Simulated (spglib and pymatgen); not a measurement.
Space group C2/m (No. 12); a = 7.996 Å, b = 5.166 Å, c = 7.298 Å, α = 90.00°, β = 92.84°, γ = 90.00°

| atom | site | symmetry | x | y | z |
|---|---|---|---|---|---|
| Na | 2c | 2/m | 0.5000 | 0.5000 | 0.5000 |
| Ga | 2a | 2/m | 0.0000 | 0.0000 | 0.0000 |
| S | 4i | m | 0.3645 | 0.0000 | 0.2148 |
| O | 4i | m | 0.2913 | 0.0000 | 0.3921 |
| O | 8j | 1 | 0.4747 | 0.2362 | 0.1990 |
| O | 4i | m | 0.2420 | 0.0000 | 0.0542 |

**Question.** Generate every atomic position in the conventional cell.

**Answer.** 24 atoms, in fractional coordinates:

```
atom       x       y       z
----  ------  ------  ------
Na    0.0000  0.0000  0.5000
Na    0.5000  0.5000  0.5000
Ga    0.0000  0.0000  0.0000
Ga    0.5000  0.5000  0.0000
S     0.1355  0.5000  0.7852
S     0.3645  0.0000  0.2148
S     0.6355  0.0000  0.7852
S     0.8645  0.5000  0.2148
O     0.2087  0.5000  0.6079
O     0.2913  0.0000  0.3921
O     0.7087  0.0000  0.6079
O     0.7913  0.5000  0.3921
O     0.0253  0.2638  0.8010
O     0.0253  0.7362  0.8010
O     0.4747  0.2362  0.1990
O     0.4747  0.7638  0.1990
O     0.5253  0.2362  0.8010
O     0.5253  0.7638  0.8010
O     0.9747  0.2638  0.1990
O     0.9747  0.7362  0.1990
O     0.2420  0.0000  0.0542
O     0.2580  0.5000  0.9458
O     0.7420  0.5000  0.0542
O     0.7580  0.0000  0.9458
```

The structure is the DFT-relaxed one (GGA, GGA+U or r2SCAN) of Materials Project entry mp-1210086. (spglib and pymatgen; tolerance 0.01 Å.)
